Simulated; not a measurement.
## Al(110) / 3 layers Pd(110) / Al(110): resistance against film thickness

How does the resistance across the layers grow with the film in Al(110) / 3 layers Pd(110) / Al(110)?

Method: plane-wave DFT, PBE, PAW files; ballistic transport by layer matching (Landauer), zero bias; PAW set soft_1.

Report form: the programs' logs are mostly left out.

### Step 1. Starting point

The cell holds 16 atoms: 13 Al and 3 Pd. Its edges and angles: a = 2.862 Å, b = 4.048 Å, c = 22.415 Å, α = 90.0°, β = 90.0°, γ = 90.0°. It derives from Al and Pd. Regions: lead, 13 atoms (13 Al); films, 3 atoms (3 Pd). The structure is stacked along c, and the current runs across the ab planes.

### Step 2. With 3 layers

The film is laid into the lead at the lead's in-plane lattice, and the cell closes on the lead's own image. The mesh across the current, 26×18, is finer than the density's, because channels open and close sharply across the zone. Energies from -1 to 1 eV in steps of 0.036 eV cover the slope of the Fermi function at 300 K, so the program can form a conductance.

Contents of input.yaml:

```yaml
crystal:
  lattice:
    - [2.862347037, 0.0, 0.0]
    - [0.0, 4.04797, 0.0]
    - [0.0, 0.0, 22.4148919572]
  atoms:
    - { symbol: Al, position: [0.0, 0.0, 0.0319246134] }
    - { symbol: Al, position: [0.5, 0.5, 0.0957738401] }
    - { symbol: Al, position: [0.0, 0.0, 0.1596230668] }
    - { symbol: Al, position: [0.5, 0.5, 0.2234722935] }
    - { symbol: Al, position: [0.0, 0.0, 0.2873215202] }
    - { symbol: Al, position: [0.5, 0.5, 0.351170747] }
    - { symbol: Pd, position: [0.0, 0.0, 0.4114220358] }
    - { symbol: Pd, position: [0.5, 0.5, 0.4680753866] }
    - { symbol: Pd, position: [0.0, 0.0, 0.5247287375] }
    - { symbol: Al, position: [0.5, 0.5, 0.5849800263] }
    - { symbol: Al, position: [0.0, 0.0, 0.648829253] }
    - { symbol: Al, position: [0.5, 0.5, 0.7126784798] }
    - { symbol: Al, position: [0.0, 0.0, 0.7765277065] }
    - { symbol: Al, position: [0.5, 0.5, 0.8403769332] }
    - { symbol: Al, position: [0.0, 0.0, 0.9042261599] }
    - { symbol: Al, position: [0.5, 0.5, 0.9680753866] }
kpoints:
  mp_grid: { grid: [13, 9, 2] }
hamiltonian:
  xc: pbe
  pseudopotentials: { kind: paw, paw: { folder: soft_1 } }
scf:
  occupations: { method: fermi_dirac, width: 0.1 }
output:
  transmission: { leads: [[0, 1]], kmesh: [26, 18], e_range: [-1.0, 1.0], de: 0.036 }
  write_potential: true
  write_density: true
  volumetric_format: npy
  elf: true
```

Run with:

```
$ dft run input.yaml --threads 4 --pin off --max-ram 8192MiB --backend cpu --events-out ev --progress --plain --runs-dir out
```

It took 3.5 min on 4 threads of Intel Xeon Platinum 8559C (Emerald Rapids), shared host; peak memory 1.2 GiB; 13 min of CPU time.

This step gave:

```yaml
free_energy: -27908.6360 eV
energy_at_zero_smearing: -27908.5229 eV
fermi_energy: 9.920 eV
cell_area: 11.59 Å²
step_of_the_lead_s_potential: 9.2 meV
ballistic_conductance_of_the_lead: 1.45e15 S/m²
estimated_errors_of_the_lead_s_conductance: 0, 7, 0.1 % (band edges, k-mesh, distance from neutral)
lead_conductance_per_cell: 2.173 G₀
conductance_of_the_junction: 5.88e14 S/m²
junction_conductance_per_cell: 0.8786 G₀
estimated_errors_of_the_junction_s_conductance: 0.1, 0, 6.9, 2.7, 0.8 % (energy step, band edges, k-mesh, leads' steps, distance from neutral)
area_resistance_that_the_stack_adds_contact_term_taken_off_spin_by_spin: 1.014 fΩ m²
```

Per spin. Transmission, zone mean against energy, zero at the Fermi level:

```
energy (eV)  transmission, zone mean
     -1.000                    0.886
     -0.928                    0.866
     -0.856                    0.885
     -0.784                    0.868
     -0.712                    0.892
     -0.676                    0.856
     -0.604                    0.827
     -0.532                    0.835
     -0.460                    0.804
     -0.388                    0.810
     -0.316                    0.826
     -0.244                    0.822
     -0.172                    0.835
     -0.100                    0.825
     -0.028                    0.860
      0.008                    0.887
      0.080                    0.902
      0.152                    0.928
      0.224                    0.951
      0.296                    0.983
      0.368                    0.982
      0.440                    0.999
      0.512                    0.999
      0.584                    0.987
      0.656                    0.984
      0.692                    0.996
      0.764                    1.000
      0.836                     1.01
      0.908                     1.04
      0.980                     1.04
```

Per spin. Table of open channels, zone mean, lead by energy, zero at the Fermi level:

energy (eV), open channels, zone mean, lead and a bar from the least value:
```
   -1.000       2.05 ##
   -0.892       2.11 ######
   -0.820       2.08 ####
   -0.712       2.11 ######
   -0.640       2.10 ######
   -0.532       2.07 ###
   -0.424       2.07 ####
   -0.352       2.05 ##
   -0.244       2.06 ###
   -0.136       2.02 
   -0.064       2.13 #######
    0.008       2.19 ###########
    0.044       2.16 #########
    0.116       2.23 ##############
    0.224       2.35 ######################
    0.332       2.36 ######################
    0.404       2.37 #######################
    0.512       2.33 ####################
    0.620       2.29 ##################
    0.692       2.37 #######################
    0.800       2.38 ########################
    0.872       2.48 ##############################
    0.980       2.46 #############################
```

Transmission over k1 and k2. At 0.0080 eV from the Fermi level.

Ten even steps from '_' (0.00) to '@' (1.96):
```
______++====%%@@@@@@##==::::::==##@@@@@@%%====++____
__##++--::::**%%@@@@@@%%##**##%%@@@@@@%%**::::--++##
__##==--__....**##%%@@@@%%%%%%@@@@%%##**....__--==##
::**==--..__..++****##%%%%%%%%%%##****++..__..--==**
....==--::____++++++++##%%%%%%##++++++++____::--==..
....__----..____======++######++======____..----__..
....::----::____======++**##**++======____::----::..
++++--++----____==____..==++==..____==____----++--++
++++--++====__++==------++**++------==++__====++--++
++++--++----____==____..==++==..____==____----++--++
....::----::____======++**##**++======____::----::..
....__----..____======++######++======____..----__..
....==--::____++++++++##%%%%%%##++++++++____::--==..
::**==--..__..++****##%%%%%%%%%%##****++..__..--==**
__##==--__....**##%%@@@@%%%%%%@@@@%%##**....__--==##
__##++--::::**%%@@@@@@%%##**##%%@@@@@@%%**::::--++##
______++====%%@@@@@@##==::::::==##@@@@@@%%====++____
__________##%%@@@@@@++::..__..::++@@@@@@%%##________
```
Columns: k1 (b1) from -0.5 to 0.462; rows upwards: k2 (b2) from -0.5 to 0.444.

Open channels over k1 and k2. At 0.0080 eV from the Fermi level.

Ten even steps from '_' (0.00) to '@' (4.00):
```
++____++++@@##++++++++++++++++++++++++++##@@++++____
__@@@@++++::##++++++++++++++++++++++++++##::++++@@@@
__@@@@@@::::::++++++++++++++++++++++++++::::::@@@@@@
@@++@@####::::##++++++++++++++++++++++##::::####@@++
@@++@@####::::##++++++++++++++++++++++##::::####@@++
@@@@::######::::++++++++++++++++++++++::::######::@@
++####::####::::++++++##########++++++::::####::####
++++####::##::++##::::##########::::##++::##::####++
++++++######++++######################++++######++++
++++####::##::++##::::##########::::##++::##::####++
++####::####::::++++++##########++++++::::####::####
@@@@::######::::++++++++++++++++++++++::::######::@@
@@++@@####::::##++++++++++++++++++++++##::::####@@++
@@++@@####::::##++++++++++++++++++++++##::::####@@++
__@@@@@@::::::++++++++++++++++++++++++++::::::@@@@@@
__@@@@++++::##++++++++++++++++++++++++++##::++++@@@@
++____++++@@##++++++++++++++++++++++++++##@@++++____
__________@@++++++++++++++++++++++++++++++@@________
```
Columns: k1 (b1) from -0.5 to 0.462; rows upwards: k2 (b2) from -0.5 to 0.444.

Valence density in the ca plane at fractional y = 0.000, with atoms of Al and Pd within 0.2 Å of it. It is the smooth field of the valence electrons, not physical close to the nuclei.

Values in e/Å³, 5 rows by 16 columns, each cell a mean:
```
 0  0  0  0  0  0  0  0  6  4  2  8  1  0  0  0
 0  0  0  0  0  0  0  0  1  1  0  1  0  0  0  0
 0  0  0  0  0  0  0  0  0  0  0  0  0  0  0  0
 0  0  0  0  0  0  0  0  2  1  1  2  0  0  0  0
 0  0  0  0  0  0  0  0  9  6  2 11  1  0  0  0
```
Columns run along c (16.0 Å, from fractional 0.02 to 0.74 of the cell), rows up along a (2.9 Å). Atoms in or near the plane, at fractional coordinates: Al at (0.03, 0.00), Al at (0.16, 0.00), Al at (0.29, 0.00), Pd at (0.41, 0.00), Pd at (0.52, 0.00), Al at (0.65, 0.00).

Electrostatic potential energy in the ca plane at fractional y = 0.000, with atoms of Al and Pd within 0.2 Å of it. With pseudopotentials it is smooth inside the atoms' cores, unlike the true potential.

Ten even steps from '0' (-45 eV) to '9' (14 eV), each cell a mean:
```
99778977997798779868984000488300058976997798
66689986666899866678997323799632479986666899
77899998778999987789999878999987899998778999
99999999999999999999999999999999999999999999
88899999889999988899999989999998999999889999
66789987667899876679998546899854689987667899
78679976776799768768985101688510168986776799
99778877997788679967983000487300048877997788
```
Columns run along c (16.0 Å, from fractional 0.02 to 0.74 of the cell; values clipped at the 3rd and 97th percentile), rows up along a (2.9 Å). Atoms in or near the plane, at fractional coordinates: Al at (0.03, 0.00), Al at (0.16, 0.00), Al at (0.29, 0.00), Pd at (0.41, 0.00), Pd at (0.52, 0.00), Al at (0.65, 0.00).

ELF in the ca plane at fractional y = 0.000, with atoms of Al and Pd within 0.2 Å of it. It is the smooth field of the valence electrons, not physical close to the nuclei.

Ten even steps from '0' (0.08) to '9' (0.61), each cell a mean:
```
00179981002899710038536535523653553682002899
33577676336767853367435666422466643575336876
99864458998544689864322343211234322357898644
99853247997423589863222222111122222236898532
99853358997433689864222222111222222346998533
66775567777655776666323555322355532466668755
00378883003888830048536656522565653583004888
25079981431899705229546424533642463681331899
```
Columns run along c (16.0 Å, from fractional 0.02 to 0.74 of the cell), rows up along a (2.9 Å). Atoms in or near the plane, at fractional coordinates: Al at (0.03, 0.00), Al at (0.16, 0.00), Al at (0.29, 0.00), Pd at (0.41, 0.00), Pd at (0.52, 0.00), Al at (0.65, 0.00).

The lead's potential steps by 9.2 meV from period to period, small in itself. The program estimates the junction's conductance to 6.9 % from the k-mesh, 0.8 % from the leads' distance from neutral and 2.7 % from their steps.

By hand: 1/G − 1/G_lead = 1/0.5875 − 1/1.453 = 1.01 fΩ m² with G in 10¹⁵ S/m².

### Step 3. With 5 layers, k-mesh 13×9×1, film layers 5

The stack now holds 5 film layers; the k-mesh follows the cell, and the energies span -0.27 to 0.27 eV.

System of this step: Al(110) / 5 layers Pd(110) / Al(110). The cell holds 18 atoms: 13 Al and 5 Pd. Its edges and angles: a = 2.862 Å, b = 4.048 Å, c = 24.955 Å, α = 90.0°, β = 90.0°, γ = 90.0°. It derives from Al and Pd. Regions: lead, 13 atoms (13 Al); films, 5 atoms (5 Pd). The structure is stacked along c, and the current runs across the ab planes.

Contents of input.yaml:

```yaml
crystal:
  lattice:
    - [2.862347037, 0.0, 0.0]
    - [0.0, 4.04797, 0.0]
    - [0.0, 0.0, 24.9546494348]
  atoms:
    - { symbol: Al, position: [0.0, 0.0, 0.0286754884] }
    - { symbol: Al, position: [0.5, 0.5, 0.0860264651] }
    - { symbol: Al, position: [0.0, 0.0, 0.1433774418] }
    - { symbol: Al, position: [0.5, 0.5, 0.2007284185] }
    - { symbol: Al, position: [0.0, 0.0, 0.2580793952] }
    - { symbol: Al, position: [0.5, 0.5, 0.3154303719] }
    - { symbol: Pd, position: [0.0, 0.0, 0.3695495905] }
    - { symbol: Pd, position: [0.5, 0.5, 0.4204370511] }
    - { symbol: Pd, position: [0.0, 0.0, 0.4713245116] }
    - { symbol: Pd, position: [0.5, 0.5, 0.5222119722] }
    - { symbol: Pd, position: [0.0, 0.0, 0.5730994328] }
    - { symbol: Al, position: [0.5, 0.5, 0.6272186514] }
    - { symbol: Al, position: [0.0, 0.0, 0.6845696281] }
    - { symbol: Al, position: [0.5, 0.5, 0.7419206048] }
    - { symbol: Al, position: [0.0, 0.0, 0.7992715815] }
    - { symbol: Al, position: [0.5, 0.5, 0.8566225582] }
    - { symbol: Al, position: [0.0, 0.0, 0.9139735349] }
    - { symbol: Al, position: [0.5, 0.5, 0.9713245116] }
kpoints:
  mp_grid: { grid: [13, 9, 1] }
hamiltonian:
  xc: pbe
  pseudopotentials: { kind: paw, paw: { folder: soft_1 } }
scf:
  occupations: { method: fermi_dirac, width: 0.1 }
output:
  transmission:
    leads: [[0, 1]]
    kmesh: [26, 18]
    e_range: [-0.27, 0.27]
    de: 0.036
  write_potential: true
  write_density: true
  volumetric_format: npy
```

The job ended after 1.9 min (4 threads; peak memory 1.2 GiB; 6.9 min of CPU time).

This step gave:

| Property | Result |
| --- | --- |
| free energy | -41854.3112 eV |
| energy at zero smearing | -41854.1457 eV |
| Fermi energy | 10.92 eV |
| step of the lead's potential | 10.9 meV |
| estimated errors of the lead's conductance | 0, 7, 0 % (band edges, k-mesh, distance from neutral) |
| lead conductance per cell | 2.175 G₀ |
| conductance of the junction | 5.08e14 S/m² |
| junction conductance per cell | 0.7594 G₀ |
| estimated errors of the junction's conductance | 0, 0, 8.1, 4.3, 0 % (energy step, band edges, k-mesh, leads' steps, distance from neutral) |
| area resistance that the stack adds (contact term taken off, spin by spin) | 1.282 fΩ m² |

Per spin. Table of transmission, zone mean by energy, zero at the Fermi level:

```
energy (eV)  transmission, zone mean
     -0.270                    0.791
     -0.234                    0.763
     -0.198                    0.743
     -0.162                    0.727
     -0.126                    0.736
     -0.090                    0.735
     -0.054                    0.748
     -0.018                    0.759
      0.018                    0.766
      0.054                    0.756
      0.090                    0.757
      0.126                    0.779
      0.162                    0.780
      0.198                    0.802
      0.234                    0.810
      0.270                    0.841
```

The conductance of the junction is 5.1e14 S/m², 14 % under the 5.9e14 S/m² of the last finished run, no more than the error estimates, leads' steps apart, of 6.9 and 8.1 % together.

### Step 4. With 6 layers, k-mesh 13×9×1, film layers 6

The stack now holds 6 film layers; the k-mesh follows the cell, and the energies span -0.27 to 0.27 eV.

System of this step: Al(110) / 6 layers Pd(110) / Al(110). The cell holds 18 atoms: 12 Al and 6 Pd. Cell: a = 2.862 Å, b = 4.048 Å, c = 24.793 Å, α = 90.0°, β = 90.0°, γ = 90.0°. It derives from Al and Pd. Regions: lead, 12 atoms (12 Al); films, 6 atoms (6 Pd). The structure is stacked along c, and the current runs across the ab planes.

input.yaml, the sections that differ from step 3:

```yaml
crystal:
  lattice:
    - [2.862347037, 0.0, 0.0]
    - [0.0, 4.04797, 0.0]
    - [0.0, 0.0, 24.7933546551]
  atoms:
    - { symbol: Al, position: [0.0, 0.0, 0.0288620386] }
    - { symbol: Al, position: [0.5, 0.5, 0.0865861158] }
    - { symbol: Al, position: [0.0, 0.0, 0.144310193] }
    - { symbol: Al, position: [0.5, 0.5, 0.2020342703] }
    - { symbol: Al, position: [0.0, 0.0, 0.2597583475] }
    - { symbol: Al, position: [0.5, 0.5, 0.3174824247] }
    - { symbol: Pd, position: [0.0, 0.0, 0.3719537194] }
    - { symbol: Pd, position: [0.5, 0.5, 0.4231722316] }
    - { symbol: Pd, position: [0.0, 0.0, 0.4743907439] }
    - { symbol: Pd, position: [0.5, 0.5, 0.5256092561] }
    - { symbol: Pd, position: [0.0, 0.0, 0.5768277684] }
    - { symbol: Pd, position: [0.5, 0.5, 0.6280462806] }
    - { symbol: Al, position: [0.0, 0.0, 0.6825175753] }
    - { symbol: Al, position: [0.5, 0.5, 0.7402416525] }
    - { symbol: Al, position: [0.0, 0.0, 0.7979657297] }
    - { symbol: Al, position: [0.5, 0.5, 0.855689807] }
    - { symbol: Al, position: [0.0, 0.0, 0.9134138842] }
    - { symbol: Al, position: [0.5, 0.5, 0.9711379614] }
# kpoints, hamiltonian, scf, output: as in step 3
```

Elapsed: 2 min, on 4 threads; peak memory 1.2 GiB; 7.2 min of CPU time.

This step gave:

```yaml
free_energy: -48289.7203 eV
energy_at_zero_smearing: -48289.5416 eV
fermi_energy: 11.55 eV
step_of_the_lead_s_potential: 8.7 meV
ballistic_conductance_of_the_lead: 1.46e15 S/m²
estimated_errors_of_the_lead_s_conductance: 0, 7.1, 0.1 % (band edges, k-mesh, distance from neutral)
lead_conductance_per_cell: 2.177 G₀
conductance_of_the_junction: 4.96e14 S/m²
junction_conductance_per_cell: 0.7422 G₀
estimated_errors_of_the_junction_s_conductance: 0.1, 0, 8.9, 3.6, 0.2 % (energy step, band edges, k-mesh, leads' steps, distance from neutral)
area_resistance_that_the_stack_adds_contact_term_taken_off_spin_by_spin: 1.328 fΩ m²
```

Per spin. Table of transmission, zone mean by energy, zero at the Fermi level:

```csv
energy (eV),"transmission, zone mean"
-0.270,0.693
-0.234,0.668
-0.198,0.704
-0.162,0.699
-0.126,0.725
-0.090,0.740
-0.054,0.736
-0.018,0.744
0.018,0.740
0.054,0.749
0.090,0.756
0.126,0.778
0.162,0.790
0.198,0.820
0.234,0.828
0.270,0.847
```

The conductance of the junction is 5.0e14 S/m², 2.3 % under the 5.1e14 S/m² of the last finished run, within the error estimates, leads' steps apart, of 8.1 and 8.9 %.

### Step 5. With 8 layers, k-mesh 13×9×1, film layers 8

The stack now holds 8 film layers; the k-mesh follows the cell, and the energies span -0.27 to 0.27 eV.

System of this step: Al(110) / 8 layers Pd(110) / Al(110). The cell holds 20 atoms: 12 Al and 8 Pd. Cell: a = 2.862 Å, b = 4.048 Å, c = 27.333 Å, α = 90.0°, β = 90.0°, γ = 90.0°. It derives from Al and Pd. Regions: lead, 12 atoms (12 Al); films, 8 atoms (8 Pd). The structure is stacked along c, and the current runs across the ab planes.

input.yaml, the sections that differ from step 4:

```yaml
crystal:
  lattice:
    - [2.862347037, 0.0, 0.0]
    - [0.0, 4.04797, 0.0]
    - [0.0, 0.0, 27.3331121327]
  atoms:
    - { symbol: Al, position: [0.0, 0.0, 0.0261802153] }
    - { symbol: Al, position: [0.5, 0.5, 0.0785406458] }
    - { symbol: Al, position: [0.0, 0.0, 0.1309010763] }
    - { symbol: Al, position: [0.5, 0.5, 0.1832615068] }
    - { symbol: Al, position: [0.0, 0.0, 0.2356219373] }
    - { symbol: Al, position: [0.5, 0.5, 0.2879823678] }
    - { symbol: Pd, position: [0.0, 0.0, 0.3373922602] }
    - { symbol: Pd, position: [0.5, 0.5, 0.3838516144] }
    - { symbol: Pd, position: [0.0, 0.0, 0.4303109687] }
    - { symbol: Pd, position: [0.5, 0.5, 0.4767703229] }
    - { symbol: Pd, position: [0.0, 0.0, 0.5232296771] }
    - { symbol: Pd, position: [0.5, 0.5, 0.5696890313] }
    - { symbol: Pd, position: [0.0, 0.0, 0.6161483856] }
    - { symbol: Pd, position: [0.5, 0.5, 0.6626077398] }
    - { symbol: Al, position: [0.0, 0.0, 0.7120176322] }
    - { symbol: Al, position: [0.5, 0.5, 0.7643780627] }
    - { symbol: Al, position: [0.0, 0.0, 0.8167384932] }
    - { symbol: Al, position: [0.5, 0.5, 0.8690989237] }
    - { symbol: Al, position: [0.0, 0.0, 0.9214593542] }
    - { symbol: Al, position: [0.5, 0.5, 0.9738197847] }
# kpoints, hamiltonian, scf, output: as in step 4
```

Wall time 2.4 min (4 threads); peak memory 1.5 GiB; 8.7 min of CPU time.

Numbers from this step:

- free energy: -62235.2706 eV
- energy at zero smearing: -62235.0085 eV
- Fermi energy: 12.27 eV
- step of the lead's potential: 6.1 meV
- ballistic conductance of the lead: 1.45e15 S/m²
- estimated errors of the lead's conductance: 0, 7, 0.4 % (band edges, k-mesh, distance from neutral)
- lead conductance per cell: 2.167 G₀
- conductance of the junction: 5.38e14 S/m²
- junction conductance per cell: 0.8052 G₀
- estimated errors of the junction's conductance: 0.4, 0.2, 7.7, 822.6, 1.6 % (energy step, band edges, k-mesh, leads' steps, distance from neutral)
- area resistance that the stack adds (contact term taken off, spin by spin): 1.167 fΩ m²

Per spin. Table of transmission, zone mean by energy, zero at the Fermi level:

```csv
energy (eV),"transmission, zone mean"
-0.270,0.664
-0.234,0.670
-0.198,0.646
-0.162,0.615
-0.126,0.589
-0.090,0.680
-0.054,0.736
-0.018,0.824
0.018,0.837
0.054,0.829
0.090,0.796
0.126,0.776
0.162,0.771
0.198,0.760
0.234,0.766
0.270,0.794
```

The conductance of the junction is 5.4e14 S/m², 8.5 % over the 5.0e14 S/m² of the last finished run, within the error estimates, leads' steps apart, of 8.9 and 7.7 %. The estimate from the leads' steps, 823 %, is larger still.

(Continued in part 2 of 2.)

[Logs are printed without paths, hosts, clocks, repeated set-up lines and the standing remarks that a program may print on its own settings, such as how far it seeks lower states.]

[Hosts, paths, dates, database ids (printed as entryN), source tags and the programs' standing remarks are cut or masked in the printed files.]
